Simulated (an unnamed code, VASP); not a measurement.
# HfTaSi2P4Cl2 (2H-HfCl2 under TaSi2P4, AA): VASP beside the unnamed code, part 2 of 3

Aim: how closely do two programs agree when they are given the same cell, functional and k mesh? The structure shown is the end of the unnamed-code relaxation below.

VASP 6.6.1 and the unnamed code.

So far: The structure; the unnamed code: relaxation, PBE with D4.

### Step 3. VASP: single point, PBE with D4

Level of this step: PBE with D4, zero-moment start; plane waves and PAW (Cl, Hf_pv, P, Si, Ta_pv) (VASP).

The same cell, functional, mesh and smearing now go to VASP, with its own data sets and cutoff.

Lines of VASP's logs that name or quote its potential files are left out.

Contents of INCAR:

```
SYSTEM = HfTaSi2P4Cl2
PREC = Accurate
ENCUT = 400
EDIFF = 1E-06
NELM = 200
ISMEAR = -1
SIGMA = 0.05
LREAL = .FALSE.
ALGO = All
GGA = PE
IVDW = 13
NBANDS = 46
ISPIN = 2
MAGMOM = -0 -0 -0 0 -0 -0 0 0 0 0
LASPH = .TRUE.
LMAXMIX = 4
LORBIT = 11
LWAVE = .FALSE.
LCHARG = .FALSE.
KPAR = 4
ISIF = 0
LDIPOL = .TRUE.
IDIPOL = 3
DIPOL = 0.5 0.5 0.509
LVHAR = .TRUE.
```

Contents of POSCAR:

```
HfTaSi2P4Cl2
1.0
    3.4496797005      0.0000000000      0.0000000000
   -1.7248398502      2.9875102555      0.0000000000
    0.0000000000      0.0000000000     61.8043646208
Cl Hf P Si Ta
2 1 4 2 1
Direct
    0.3333333333      0.6666666667      0.3730510040
    0.3333333333      0.6666666667      0.4271979606
    0.0000000000      0.0000000000      0.4002553994
    0.0000000000      0.0000000000      0.4784354661
    0.3333333333      0.6666666667      0.5311534271
    0.3333333333      0.6666666667      0.5796023719
    0.0000000000      0.0000000000      0.6323882072
    0.3333333333      0.6666666667      0.4951206688
    0.3333333333      0.6666666667      0.6157697165
    0.0000000000      0.0000000000      0.5553807095
```

Contents of KPOINTS:

```
Automatic mesh
0
Gamma
12 12 1
0 0 0
```

The projector-augmented-wave data sets are Cl, Hf_pv, P, Si and Ta_pv (PBE family, release 64).

The run is started by

```sh
> mpirun -np 4 vasp_std
```

Output:

```text
[banner, memory and clock lines left out]
running    4 mpi-ranks, on    1 nodes
 distrk:  each k-point on    1 cores,    4 groups
 distr:  one band on    1 cores,    1 groups

 POSCAR found type information on POSCAR ClHfP SiTa
 POSCAR found :  5 types and      10 ions
 LDA part: xc-table for (Slater+PW92), standard interpolation
|                                                                             |
|           W    W    AA    RRRRR   N    N  II  N    N   GGGG   !!!           |
|           W    W   A  A   R    R  NN   N  II  NN   N  G    G  !!!           |
|           W    W  A    A  R    R  N N  N  II  N N  N  G       !!!           |
|           W WW W  AAAAAA  RRRRR   N  N N  II  N  N N  G  GGG   !            |
|           WW  WW  A    A  R   R   N   NN  II  N   NN  G    G                |
|           W    W  A    A  R    R  N    N  II  N    N   GGGG   !!!           |
|                                                                             |
|     One of the lattice vectors is very long (>50 A), but AMIN is rather     |
|     large. This can spoil convergence since charge sloshing might occur     |
|     along the long lattice vector. If problems with convergence are         |
|     observed, try to decrease AMIN to a smaller value (e.g. 0.01).          |
|     Note: This warning only applies if the self-consistency cycle is        |
|     used.                                                                   |
|                                                                             |

 POSCAR, INCAR and KPOINTS ok, starting setup
 FFT: planning ... GRIDC
 FFT: planning ... GRID_SOFT
 FFT: planning ... GRID
 WAVECAR not read
 entering main loop
       N       E                     dE             d eps       ncg     rms           ort
DAV:   1     0.383952537944E+03    0.38395E+03   -0.22980E+04   874   0.881E+02
DAV:   2    -0.184911521702E+02   -0.40244E+03   -0.38637E+03   874   0.204E+02
DAV:   3    -0.663782389733E+02   -0.47887E+02   -0.47210E+02   874   0.670E+01
DAV:   4    -0.679457662809E+02   -0.15675E+01   -0.15573E+01   874   0.139E+01
DAV:   5    -0.679986301222E+02   -0.52864E-01   -0.52793E-01   874   0.243E+00
SDA:   6     0.870292677933E+01    0.76702E+02   -0.52793E-01   874   0.918E+03   0.000E+00
 gam= 0.000 g(H,U,f)=  0.115E+03 0.505E+03 0.298E+03 ort(H,U,f) = 0.000E+00 0.000E+00 0.000E+00
 gam= 0.000 trial= 0.400  step=  0.0069 mean=  0.4000
  continued last = 0.119  step=  0.0012 harm=  0.0016 4th-ord=  0.0012
  continued last = 0.053  step=  0.0360 harm=  0.4313 4th-ord=  0.0360
  continued last = 0.035  step=  0.0444 harm=  0.0333 4th-ord=  0.0412 spline=  0.0444
  steps along line     -0.40000E-04   0.40000E-04   0.40000E+00   0.11852E+00   0.52675E-01   0.35117E-01
  energies along line   0.36738E-01  -0.36738E-01   0.10271E+05   0.40209E+04  -0.45425E+02  -0.68524E+02
CGA:   7    -0.585106585338E+02   -0.67214E+02   -0.99486E+02   874   0.712E+02  -0.210E+03
 gam= 0.077 g(H,U,f)=  0.131E+02 0.519E+02 0.622E+01 ort(H,U,f) =-0.148E+02-0.166E+03-0.291E+02
 gam= 0.077 trial= 0.364  step=  0.0250 mean=  0.3644
  continued last = 0.108  step=  0.0916 harm=  0.1396 4th-ord=  0.0916
  continued last = 0.072  step=  0.1278 harm=  0.1774 4th-ord=  0.1278
  continued last = 0.162  step=  0.1451 harm=  0.2205 4th-ord=  0.1875 spline=  0.1451
  steps along line     -0.36444E-04   0.36444E-04   0.36444E+00   0.10798E+00   0.71989E-01   0.16198E+00
  energies along line   0.20018E-02  -0.20018E-02   0.12590E+03  -0.36366E+01  -0.27780E+01  -0.44804E+01
CGA:   8    -0.627672601723E+02   -0.42566E+01   -0.53098E+01   874   0.991E+01   0.166E+02
 gam= 0.139 g(H,U,f)=  0.365E+01 0.318E+01 0.308E+01 ort(H,U,f) = 0.480E+01 0.533E+01 0.646E+01
 gam= 0.139 trial= 0.343  step=  0.0094 mean=  0.3425
  continued last = 0.101  step=  0.0098 harm=  0.0097 4th-ord=  0.0098
  steps along line     -0.34251E-04   0.34251E-04   0.34251E+00   0.10148E+00
  energies along line   0.41867E-03  -0.41867E-03   0.72460E+02   0.52428E+01
SDA:   9    -0.628931301058E+02   -0.12587E+00   -0.60207E-01   874   0.930E+01   0.131E+02
 gam= 0.000 g(H,U,f)=  0.333E+01 0.260E+01 0.337E+01 ort(H,U,f) = 0.411E+01 0.348E+01 0.551E+01
 gam= 0.000 trial= 0.309  step=  0.0124 mean=  0.3092
  continued last = 0.092  step=  0.0401 harm=  0.0313 4th-ord=  0.0401
  continued last = 0.041  step=  0.0450 harm=  0.1054 4th-ord=  0.0450
  continued last = 0.061  step=  0.0495 harm=  0.0470 4th-ord=  0.0494 spline=  0.0495
  steps along line     -0.30924E-04   0.30924E-04   0.30924E+00   0.91628E-01   0.40723E-01   0.61085E-01
  energies along line   0.28757E-03  -0.28757E-03   0.32988E+02   0.39683E+00  -0.30551E+00  -0.28338E+00
CGA:  10    -0.632151429002E+02   -0.32201E+00   -0.32201E+00   874   0.564E+01  -0.128E-01
[...]
gam= 4.268 trial= 0.265  step=  0.0165 mean=  0.2654
  continued last = 0.079  step=  0.0303 harm=  0.0269 4th-ord=  0.0303
  continued last = 0.035  step=  0.0285 harm=  0.0288 4th-ord=  0.0285
  continued last = 0.023  step=  0.0277 harm=  0.0284 4th-ord=  0.0284 spline=  0.0277
  steps along line     -0.26540E-04   0.26540E-04   0.26540E+00   0.78638E-01   0.34950E-01   0.23300E-01
  energies along line   0.67064E-03  -0.67064E-03   0.47333E+02   0.91902E+00  -0.34637E+00  -0.35434E+00
[...]
continued last = 0.050  step=  0.0391 harm=  0.0399 4th-ord=  0.0391
  continued last = 0.033  step=  0.0392 harm=  0.0390 4th-ord=  0.0392
  steps along line     -0.16727E-04   0.16727E-04   0.16727E+00   0.49562E-01   0.33041E-01
  energies along line   0.15625E-05  -0.15625E-05   0.25951E-01  -0.17528E-02  -0.18480E-02
CGA:  21    -0.644077539764E+02   -0.18978E-02   -0.18978E-02   874   0.254E-01  -0.214E-04
 gam= 0.270 g(H,U,f)=  0.200E-01 0.282E-02 0.256E-02 ort(H,U,f) = 0.142E-01-0.233E-02-0.119E-01
 gam= 0.270 trial= 0.154  step=  0.3552 mean=  0.1545
CGA:  22    -0.644122549237E+02   -0.45009E-02   -0.45144E-02   874   0.730E-01  -0.164E-03
 gam= 2.871 g(H,U,f)=  0.734E-02 0.212E-01 0.445E-01 ort(H,U,f) = 0.587E-02-0.311E-02-0.293E-02
 gam= 2.871 trial= 0.175  step=  0.0456 mean=  0.1745
  continued last = 0.052  step=  0.0408 harm=  0.0405 4th-ord=  0.0408
  continued last = 0.034  step=  0.0409 harm=  0.0410 4th-ord=  0.0409
  steps along line     -0.17454E-04   0.17454E-04   0.17454E+00   0.51715E-01   0.34477E-01
  energies along line   0.12659E-05  -0.12659E-05   0.11560E-01  -0.13534E-02  -0.14159E-02
CGA:  23    -0.644137049352E+02   -0.14500E-02   -0.14501E-02   874   0.113E-01  -0.926E-04
 gam= 0.155 g(H,U,f)=  0.547E-02 0.532E-02 0.488E-03 ort(H,U,f) = 0.509E-02-0.262E-02-0.255E-02
 gam= 0.155 trial= 0.161  step=  0.2053 mean=  0.1612
CGA:  24    -0.644148592157E+02   -0.11543E-02   -0.11567E-02   874   0.269E-01  -0.104E-03
 gam= 2.388 g(H,U,f)=  0.336E-02 0.832E-02 0.153E-01 ort(H,U,f) = 0.247E-02-0.166E-02-0.911E-03
 gam= 2.388 trial= 0.166  step=  0.0513 mean=  0.1656
CGA:  25    -0.644155999867E+02   -0.74077E-03   -0.68492E-03   874   0.669E-02   0.154E-02
 gam= 0.248 g(H,U,f)=  0.248E-02 0.402E-02 0.197E-03 ort(H,U,f) = 0.352E-02-0.822E-03-0.115E-02
 gam= 0.248 trial= 0.154  step=  0.1432 mean=  0.1542
CGA:  26    -0.644161069338E+02   -0.50695E-03   -0.50648E-03   874   0.135E-01  -0.813E-04
 gam= 2.014 g(H,U,f)=  0.138E-02 0.229E-02 0.981E-02 ort(H,U,f) = 0.128E-02 0.119E-04-0.137E-02
 gam= 2.014 trial= 0.153  step=  0.0487 mean=  0.1531
CGA:  27    -0.644164226906E+02   -0.31576E-03   -0.32405E-03   874   0.169E-02  -0.413E-03
 gam= 0.126 g(H,U,f)=  0.999E-03 0.583E-03 0.111E-03 ort(H,U,f) =-0.148E-04-0.116E-02 0.760E-03
 gam= 0.126 trial= 0.143  step=  0.0856 mean=  0.1426
CGA:  28    -0.644164928388E+02   -0.70148E-04   -0.70289E-04   874   0.315E-02  -0.166E-04
 gam= 1.862 g(H,U,f)=  0.822E-03 0.509E-03 0.182E-02 ort(H,U,f) = 0.759E-03 0.760E-05-0.783E-03
 gam= 1.862 trial= 0.137  step=  0.1707 mean=  0.1369
CGA:  29    -0.644167582642E+02   -0.26543E-03   -0.26646E-03   874   0.195E-02  -0.606E-04
 gam= 0.619 g(H,U,f)=  0.424E-03 0.753E-03 0.775E-03 ort(H,U,f) = 0.739E-04-0.355E-03 0.221E-03
 gam= 0.619 trial= 0.140  step=  0.0391 mean=  0.1403
  continued last = 0.042  step=  0.0402 harm=  0.0404 4th-ord=  0.0402
  steps along line     -0.14030E-04   0.14030E-04   0.14030E+00   0.41571E-01
  energies along line   0.26864E-07  -0.26864E-07   0.21295E-03  -0.38674E-04
CGA:  30    -0.644167969934E+02   -0.38729E-04   -0.38721E-04   874   0.747E-03  -0.136E-04
 gam= 0.383 g(H,U,f)=  0.384E-03 0.204E-03 0.160E-03 ort(H,U,f) = 0.283E-03 0.119E-03-0.415E-03
 gam= 0.383 trial= 0.130  step=  0.1946 mean=  0.1303
CGA:  31    -0.644168694161E+02   -0.72423E-04   -0.72193E-04   874   0.144E-02   0.714E-05
 gam= 1.930 g(H,U,f)=  0.208E-03 0.403E-03 0.831E-03 ort(H,U,f) = 0.181E-03-0.177E-03 0.267E-05
 gam= 1.930 trial= 0.137  step=  0.0447 mean=  0.1367
CGA:  32    -0.644169010868E+02   -0.31671E-04   -0.32534E-04   874   0.383E-03  -0.133E-04
 gam= 0.265 g(H,U,f)=  0.178E-03 0.176E-03 0.280E-04 ort(H,U,f) = 0.232E-03-0.101E-03-0.144E-03
 gam= 0.265 trial= 0.128  step=  0.1755 mean=  0.1275
CGA:  33    -0.644169346857E+02   -0.33599E-04   -0.33255E-04   874   0.808E-03   0.147E-04
 gam= 2.113 g(H,U,f)=  0.951E-04 0.139E-03 0.574E-03 ort(H,U,f) = 0.998E-04-0.282E-04-0.568E-04
 gam= 2.113 trial= 0.132  step=  0.0482 mean=  0.1323
CGA:  34    -0.644169547339E+02   -0.20048E-04   -0.20210E-04   874   0.984E-04   0.164E-04
 gam= 0.122 g(H,U,f)=  0.530E-04 0.445E-04 0.876E-06 ort(H,U,f) = 0.893E-04-0.718E-04-0.118E-05
 gam= 0.122 trial= 0.124  step=  0.1667 mean=  0.1239
CGA:  35    -0.644169631617E+02   -0.84278E-05   -0.83642E-05   874   0.275E-03   0.303E-05
 gam= 2.797 g(H,U,f)=  0.363E-04 0.432E-04 0.196E-03 ort(H,U,f) = 0.375E-04-0.151E-05-0.329E-04
 gam= 2.797 trial= 0.128  step=  0.0695 mean=  0.1282
CGA:  36    -0.644169729086E+02   -0.97469E-05   -0.98483E-05   874   0.418E-04   0.301E-05
 gam= 0.152 g(H,U,f)=  0.225E-04 0.175E-04 0.178E-05 ort(H,U,f) = 0.430E-04-0.475E-04 0.748E-05
 gam= 0.152 trial= 0.122  step=  0.1661 mean=  0.1223
CGA:  37    -0.644169764000E+02   -0.34914E-05   -0.35049E-05   874   0.135E-03  -0.678E-06
 gam= 3.244 g(H,U,f)=  0.155E-04 0.331E-04 0.869E-04 ort(H,U,f) = 0.180E-04 0.275E-05-0.214E-04
 gam= 3.244 trial= 0.127  step=  0.0889 mean=  0.1267
CGA:  38    -0.644169823667E+02   -0.59668E-05   -0.59221E-05   874   0.180E-04  -0.221E-05
 gam= 0.133 g(H,U,f)=  0.793E-05 0.667E-05 0.340E-05 ort(H,U,f) = 0.231E-05-0.753E-05 0.301E-05
 gam= 0.133 trial= 0.123  step=  0.0680 mean=  0.1229
CGA:  39    -0.644169829873E+02   -0.62058E-06   -0.60186E-06   874   0.206E-04  -0.651E-06
 gam= 1.145 g(H,U,f)=  0.660E-05 0.456E-05 0.946E-05 ort(H,U,f) = 0.635E-05-0.850E-06-0.616E-05
 gam= 1.145 trial= 0.117  step=  0.1810 mean=  0.1174
CGA:  40    -0.644169846930E+02   -0.17056E-05   -0.17983E-05   874   0.148E-04  -0.292E-05
 gam= 0.719 g(H,U,f)=  0.441E-05 0.955E-05 0.862E-06 ort(H,U,f) = 0.292E-05-0.649E-05 0.643E-06
 gam= 0.719 trial= 0.124  step=  0.0830 mean=  0.1238
CGA:  41    -0.644169852383E+02   -0.54536E-06   -0.52790E-06   874   0.201E-04  -0.852E-06
 gam= 1.354 g(H,U,f)=  0.356E-05 0.451E-05 0.120E-04 ort(H,U,f) = 0.367E-05 0.455E-06-0.498E-05
 gam= 1.354 trial= 0.120  step=  0.1231 mean=  0.1197
CGA:  42    -0.644169864007E+02   -0.11624E-05   -0.11648E-05   874   0.393E-05  -0.155E-05
 gam= 0.196 g(H,U,f)=  0.201E-05 0.144E-05 0.485E-06 ort(H,U,f) =-0.495E-06-0.215E-05 0.109E-05
 gam= 0.196 trial= 0.120  step=  0.0795 mean=  0.1200
CGA:  43    -0.644169865427E+02   -0.14202E-06   -0.14402E-06   874   0.554E-05   0.122E-06
 gam= 1.409 g(H,U,f)=  0.175E-05 0.836E-06 0.295E-05 ort(H,U,f) = 0.158E-05 0.231E-06-0.168E-05
 gam= 1.409 trial= 0.116  step=  0.1838 mean=  0.1160
 final diagonalization occupied
   1 F= -.67437713E+02 E0= -.67425371E+02  d E =-.246824E-01  mag=    -0.0000
```

[end of part 2 of 3]

[Lines on the potential files, build, host, timing and source positions are cut from VASP's logs without a mark.]

[Logs are printed without paths, hosts, clocks, repeated set-up lines and the standing remarks that a program may print on its own settings, such as how far it seeks lower states.]

[Hosts, paths, dates, database ids (printed as entryN), source tags and the programs' standing remarks are cut or masked in the printed files.]
